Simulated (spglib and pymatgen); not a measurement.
This cell was written in a non-standard basis with a shifted origin.

```
Tc3Ir
1.0
   -8.24360     4.75944     4.34201
    5.49573     0.00000    -4.34201
    0.00000     0.00000    -4.34201
Ir Tc
2 6
Direct
  0.66093   0.09182   0.15851
  0.32760   0.09182   0.32518
  0.83395   0.09182   0.83153
  0.15457   0.57275   0.17122
  0.83395   0.61089   0.31246
  0.67364   0.61089   0.65215
  0.15457   0.09182   0.65215
  0.31488   0.57275   0.83153
```

### Question
Determine the space group and list the independent atoms.

### Answer
Hexagonal, point group 6/mmm, Pearson symbol hP8; the primitive cell holds 8 atoms. Sites, in one of the equivalent choices of origin:

Space group P6₃/mmc (No. 194); a = 5.4957 Å, b = 5.4957 Å, c = 4.3420 Å, α = 90.00°, β = 90.00°, γ = 120.00°

```tsv
atom	site	symmetry	x	y	z
Tc	6h	mm2	0.1603	0.3206	0.2500
Ir	2d	-6m2	0.6667	0.3333	0.2500
```

The structure is the DFT-relaxed one (GGA, GGA+U or r2SCAN) of Materials Project entry mp-862770. (spglib and pymatgen; tolerance 0.01 Å.)
